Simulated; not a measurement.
Members of the series B-XY, Y = methyl; each row names its spin state. Gas-phase values, no solvent. One relaxed conformer stands for each flexible species; it need not be the lowest. Strings in code marks are SMILES.

Quantity: adiabatic spin-state energy, in eV. The DFT solution of `C[B-][AlH2]`, `[BH-]C` and `C[B-][SiH3]` is unstable or spin-contaminated; the geometry comes from it. HF references are unrestricted for open shells and restricted for singlets. The restricted reference of `C[B-]C`, `C[B-]F`, `C[B-]Cl`, `C[B-]O`, `C[B-]N`, `C[B-][SiH3]`, `C[B-][AlH2]` and `[BH-]C` is unstable towards unrestricted orbitals.

Level 1: frozen-core CCSD(T)/aug-cc-pVDZ // B3LYP-D3(BJ)/def2-TZVPD
Level 2: BLYP/aug-cc-pVTZ // B3LYP-D3(BJ)/def2-TZVPD
Level 3: HSE06/aug-cc-pVTZ // B3LYP-D3(BJ)/def2-TZVPD
Level 4: LC-ωPBE/aug-cc-pVTZ // B3LYP-D3(BJ)/def2-TZVPD

```
species                                             level 1  level 2  level 3  level 4
--------------------------------------------------  -------  -------  -------  -------
`C[B-]O`: multiplicity 3 minus multiplicity 1          0.84     0.73    0.387        ?
`C[B-][AlH2]`: multiplicity 3 minus multiplicity 1        ?    0.162   -0.041   -0.197
`[BH-]C`: multiplicity 3 minus multiplicity 1             ?    0.180   -0.047   -0.097
`C[B-]Cl`: multiplicity 3 minus multiplicity 1         0.86     0.77     0.56        ?
`C[B-][SiH3]`: multiplicity 3 minus multiplicity 1   -0.063        ?   -0.331        ?
`B[B-]C`: multiplicity 3 minus multiplicity 1             ?     0.78     0.63     0.53
`C[B-]F`: multiplicity 3 minus multiplicity 1          1.11     0.88     0.72     0.80
`C[B-]N`: multiplicity 3 minus multiplicity 1             ?     0.52        ?    0.064
`C[B-]C`: multiplicity 3 minus multiplicity 1          0.67     0.48    0.293    0.228
```

Q: What belongs in the gaps?

A: 
- `C[B-]O`: multiplicity 3 minus multiplicity 1, level 4: 0.185
- `C[B-][AlH2]`: multiplicity 3 minus multiplicity 1, level 1: 0.148
- `[BH-]C`: multiplicity 3 minus multiplicity 1, level 1: 0.236
- `C[B-]Cl`: multiplicity 3 minus multiplicity 1, level 4: 0.45
- `C[B-][SiH3]`: multiplicity 3 minus multiplicity 1, level 2: -0.045
- `C[B-][SiH3]`: multiplicity 3 minus multiplicity 1, level 4: -0.49
- `B[B-]C`: multiplicity 3 minus multiplicity 1, level 1: 0.68
- `C[B-]N`: multiplicity 3 minus multiplicity 1, level 1: 0.68
- `C[B-]N`: multiplicity 3 minus multiplicity 1, level 3: 0.207
